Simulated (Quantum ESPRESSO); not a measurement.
Output of a Quantum ESPRESSO run (abridged):

```
     G-vector sticks info
     --------------------
     sticks:   dense  smooth     PW     G-vecs:    dense   smooth      PW
     Sum        1525     755    249                29527    10377    2009

     bravais-lattice index     =            0
     lattice parameter (alat)  =       9.2061  a.u.
     unit-cell volume          =     218.6483 (a.u.)^3
     number of atoms/cell      =            3
     number of atomic types    =            2
     number of electrons       =        27.00
     number of Kohn-Sham states=           18
     kinetic-energy cutoff     =      50.0000  Ry
     charge density cutoff     =     400.0000  Ry
     scf convergence threshold =      1.0E-09
     mixing beta               =       0.4000
     number of iterations used =            8  plain     mixing
     Exchange-correlation= SLA  PZ   NOGX NOGC
                           (   1   1   0   0   0   0   0)

     crystal axes: (cart. coord. in units of alat)
               a(1) = (   0.293214   0.169287   0.940940 )
               a(2) = (  -0.293214   0.169287   0.940940 )
               a(3) = (   0.000000  -0.338574   0.940940 )

     reciprocal axes: (cart. coord. in units 2 pi/alat)
               b(1) = (  1.705241  0.984521  0.354256 )
               b(2) = ( -1.705241  0.984521  0.354256 )
               b(3) = (  0.000000 -1.969042  0.354256 )

     ./mn_lda_v1.5.uspp.F.UPF
     Pseudo is Ultrasoft + core correction, Zval = 15.0
     Using radial grid of  859 points,  6 beta functions with:
     Q(r) pseudized with  8 coefficients,  rinner =    0.950   0.950   0.950
                                                       0.950   0.950

     ./o_lda_v1.2.uspp.F.UPF
     Pseudo is Ultrasoft + core correction, Zval =  6.0
     Using radial grid of  737 points,  5 beta functions with:
     Q(r) pseudized with  8 coefficients,  rinner =    0.900   0.900   0.900
                                                       0.900   0.900

     atomic species   valence    mass     pseudopotential
     Mn               15.00    54.93800     Mn( 1.00)
     O                 6.00    15.99900     O ( 1.00)

     Starting magnetic structure
     atomic species   magnetization
     Mn              0.267
     O               0.000

     No symmetry found

   Cartesian axes

     site n.     atom                  positions (alat units)
         1        Mn     tau(   1) = (  -0.0013834   0.0077049   0.0004667  )
         2        O      tau(   2) = (   0.0010213  -0.0072342   0.7464372  )
         3        O      tau(   3) = (   0.0003618  -0.0004711   2.0759145  )

     number of k points=   112  Fermi-Dirac smearing, width (Ry)=  0.0015

     Number of k-points >= 100: set verbosity='high' to print them.

     Dense  grid:    29527 G-vectors     FFT dimensions: (  60,  60,  60)

     Smooth grid:    10377 G-vectors     FFT dimensions: (  45,  45,  45)

     Initial potential from superposition of free atoms

     starting charge      26.4999, renormalised to      27.0000

     Self-consistent Calculation

     iteration #  1     ecut=    50.00 Ry     beta= 0.40
     Davidson diagonalization with overlap
     ethr =  1.00E-02,  avg # of iterations =  2.9

     total energy              =    -274.96556801 Ry
     estimated scf accuracy    <       2.23696388 Ry

     total magnetization       =     3.00 Bohr mag/cell
     absolute magnetization    =     3.05 Bohr mag/cell

     iteration #  2     ecut=    50.00 Ry     beta= 0.40
     Davidson diagonalization with overlap
     ethr =  8.29E-03,  avg # of iterations =  2.0

     total energy              =    -274.23863125 Ry
     estimated scf accuracy    <      12.34756518 Ry

     total magnetization       =     1.01 Bohr mag/cell
     absolute magnetization    =     1.03 Bohr mag/cell

     iteration #  3     ecut=    50.00 Ry     beta= 0.40
     Davidson diagonalization with overlap
     ethr =  8.29E-03,  avg # of iterations =  1.8

     total energy              =    -275.78615783 Ry
     estimated scf accuracy    <       0.46732566 Ry

     total magnetization       =     3.00 Bohr mag/cell
     absolute magnetization    =     3.06 Bohr mag/cell

   [... 8 blocks of this kind left out ...]

     iteration # 12     ecut=    50.00 Ry     beta= 0.40
     Davidson diagonalization with overlap
     ethr =  2.16E-10,  avg # of iterations =  1.5

     total energy              =    -275.82030087 Ry
     estimated scf accuracy    <       0.00000002 Ry

     total magnetization       =     3.00 Bohr mag/cell
     absolute magnetization    =     3.04 Bohr mag/cell

     iteration # 13     ecut=    50.00 Ry     beta= 0.40
     Davidson diagonalization with overlap
     ethr =  6.11E-11,  avg # of iterations =  1.5

     Magnetic moment per site  (integrated on atomic sphere of radius R)
     atom   1 (R=0.156)  charge= 11.5521  magn=  2.4346
     atom   2 (R=0.156)  charge=  5.0504  magn=  0.0543
     atom   3 (R=0.156)  charge=  5.0521  magn=  0.0546

     End of self-consistent calculation

     Number of k-points >= 100: set verbosity='high' to print the bands.

     the Fermi energy is     7.9718 ev

!    total energy              =    -275.82030087 Ry
     estimated scf accuracy    <          8.2E-10 Ry
     smearing contrib. (-TS)   =      -0.00000000 Ry
     internal energy E=F+TS    =    -275.82030087 Ry

     The total energy is F=E-TS. E is the sum of the following terms:
     one-electron contribution =    -191.85075126 Ry
     hartree contribution      =     106.82522475 Ry
     xc contribution           =     -40.45264711 Ry
     ewald contribution        =    -150.34212726 Ry

     total magnetization       =     3.00 Bohr mag/cell
     absolute magnetization    =     3.04 Bohr mag/cell

     convergence has been achieved in  13 iterations

     Forces acting on atoms (cartesian axes, Ry/au):

     atom    1 type  1   force =     0.00432034   -0.02774750   -0.00076601
     atom    2 type  2   force =    -0.00254538    0.02434528    0.01554807
     atom    3 type  2   force =    -0.00177496    0.00340222   -0.01478206

     Total force =     0.043166     Total SCF correction =     0.000056

          total   stress  (Ry/bohr**3)                   (kbar)     P=      -72.73
  -0.00061538  -0.00000230   0.00000633          -90.53       -0.34        0.93
  -0.00000230  -0.00051621  -0.00017094           -0.34      -75.94      -25.15
   0.00000633  -0.00017094  -0.00035161            0.93      -25.15      -51.72

   JOB DONE.
```

### Question
What input produced this log?

### Answer
Other spellings and defaults could give the same log, and not every line can be read from it. The input that was run (DFT, LDA (PZ), plane waves, GBRV 1.5 ultrasoft (LDA) pseudopotentials):

```fortran
&control
   calculation = 'scf'
   prefix = 'run'
   outdir = './tmp/'
   pseudo_dir = './'
   tprnfor = .true.
   tstress = .true.
/
&system
   ibrav = 0
   nat = 3
   ntyp = 2
   ecutwfc = 50
   ecutrho = 400
   occupations = 'smearing'
   smearing = 'fd'
   degauss = 0.00147
   nspin = 2
   starting_magnetization(1) = 0.267
/
&electrons
   conv_thr = 1.0d-9
   mixing_beta = 0.4
/
ATOMIC_SPECIES
Mn    54.9380  mn_lda_v1.5.uspp.F.UPF
O     15.9990  o_lda_v1.2.uspp.F.UPF
ATOMIC_POSITIONS crystal
Mn    0.0053920000    0.0101100000   -0.0150060000
O     0.2590490000    0.2555660000    0.2786740000
O     0.7355580000    0.7343240000    0.7363320000
K_POINTS automatic
6 6 6  0 0 0
CELL_PARAMETERS angstrom
   1.4284350000     0.8247070000     4.5839300000
  -1.4284350000     0.8247070000     4.5839300000
   0.0000000000    -1.6494150000     4.5839300000
```

The starting cell comes from a database of computed structures (which also holds hypothetical and non-ambient phases and stackings), without a prior relaxation at this level. Its atoms were displaced at random from the sites of space group no. 166. With one magnetic atom in the cell only a parallel order is possible. With a pressure of about -7 GPa the cell is away from its equilibrium volume at this level.
